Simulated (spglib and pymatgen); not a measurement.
**ZrAu$_{3}$ structure problem**

```cif
data_Au6Zr2
_chemical_formula_sum 'Zr2 Au6'
_space_group_name_H-M_alt 'Pmmn :1'
_space_group_IT_number 59
_space_group_name_Hall 'P 2 2ab -1ab'
_cell_length_a 4.85546
_cell_length_b 6.12117
_cell_length_c 4.91747
_cell_angle_alpha 90.000
_cell_angle_beta 90.000
_cell_angle_gamma 90.000
loop_
_space_group_symop_operation_xyz
  'x, y, z'
  '-x, -y, z'
  'x+1/2, -y+1/2, -z'
  '-x+1/2, y+1/2, -z'
  '-x+1/2, -y+1/2, -z'
  'x+1/2, y+1/2, -z'
  '-x, y, z'
  'x, -y, z'
loop_
_atom_site_label
_atom_site_type_symbol
_atom_site_symmetry_multiplicity
_atom_site_Wyckoff_symbol
_atom_site_fract_x
_atom_site_fract_y
_atom_site_fract_z
_atom_site_occupancy
Zr1 Zr 2 a 0.00000 0.00000 0.33909 1
Au1 Au 4 e 0.50000 0.24636 0.16530 1
Au2 Au 2 b 0.00000 0.50000 0.33990 1
```

Q: Which lines does a powder of this crystal give with neutron radiation (λ = 1.5401 Å)?

A: Simulated powder pattern, neutron, λ = 1.5401 Å (kinematic, ideal powder, no thermal factors, coherent scattering alone; the 30 strongest lines at most, above 1 %, up to 2θ = 90°):

```csv
2θ (°),d (Å),I/Imax (%),hkl
34.48,2.598,24,(021)
36.50,2.459,8.2,(002)
36.99,2.428,38,(200)
39.28,2.291,100,(121)
41.10,2.194,50,(102)
51.45,1.774,23,(221)
52.94,1.728,8.6,(202)
60.42,1.530,17,(040)
64.41,1.445,30,(023)
68.19,1.374,41,(321)
69.45,1.352,22,(302)
72.70,1.299,5.4,(042)
73.00,1.295,26,(240)
75.69,1.255,39,(142)
76.66,1.242,48,(223)
77.57,1.229,4.0,(004)
78.75,1.214,12,(400)
80.50,1.192,15,(104)
84.48,1.145,9.1,(242)
88.88,1.100,11,(421)
89.19,1.097,6.9,(204)
```

Coordinates from mp-1079681 of the Materials Project (computed, not measured). (spglib and pymatgen; tolerance 0.01 Å.)
